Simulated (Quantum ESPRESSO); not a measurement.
Field gradients of Rb₃TlF₆ from PBE PAW (JTH datasets; density from pw.x of a modified build of Quantum ESPRESSO, gradients reconstructed from it by a script), 22.5 Ha, k-mesh 5×5×5 through Γ:

```
CELL_PARAMETERS angstrom
     -3.50004     3.50004     4.90344
      3.50004    -3.50004     4.90344
      3.50004     3.50004    -4.90344
ATOMIC_POSITIONS crystal
  Rb 0.25000 0.75000 0.50000
  Rb 0.75000 0.25000 0.50000
  Rb 0.50000 0.50000 0.00000
  Tl 0.00000 0.00000 0.00000
  F  0.00000 0.69010 0.69010
  F  0.00000 0.30990 0.30990
  F  0.69010 0.00000 0.69010
  F  0.30990 0.00000 0.30990
  F  0.23219 0.23219 0.00000
  F  0.76781 0.76781 0.00000
```
The cell comes from the Materials Project (a computed structure). It is Rb3TlF6 in I4/mmm; whether this form has been observed was not checked. Stability against distortions was not tested.

Vzz is the sum of three terms, each taken along its main axis: the smooth valence density, the ions (nucleus and frozen core) with the augmentation charges of all other spheres, and the all-electron minus smooth density in the atom's own sphere. The split hangs on the datasets.  Cores are frozen. Against all-electron runs on small test molecules, this scheme's |Vzz| missed by −6 to +4 % (−29 % in KF) on F. Rb, Tl had no test against all-electron runs. Spin–orbit coupling is left out, a limit on Tl.

```
site                   smooth valence density  ions and other spheres  own sphere  Vzz (a.u.)
---------------------  ----------------------  ----------------------  ----------  ----------
Rb1 (atoms 1, 2)                       -0.157                   0.126         [?]         [?]
Rb2 (atom 3)                           -0.125                   0.093         [?]         [?]
Tl (atom 4)                             0.058                  -0.058         [?]         [?]
F1 (atoms 5, 6, 7, 8)                  -0.043                   0.222         [?]         [?]
F2 (atoms 9, 10)                       -0.107                   0.240         [?]         [?]
```

Q: Fill in the missing entries.

A: 
- Rb1 (atoms 1, 2), own sphere: -0.975
- Rb1 (atoms 1, 2), Vzz (a.u.): -1.007
- Rb2 (atom 3), own sphere: -1.035
- Rb2 (atom 3), Vzz (a.u.): -1.067
- Tl (atom 4), own sphere: 1.615
- Tl (atom 4), Vzz (a.u.): 1.615
- F1 (atoms 5, 6, 7, 8), own sphere: 0.828
- F1 (atoms 5, 6, 7, 8), Vzz (a.u.): 1.007
- F2 (atoms 9, 10), own sphere: 0.603
- F2 (atoms 9, 10), Vzz (a.u.): 0.737
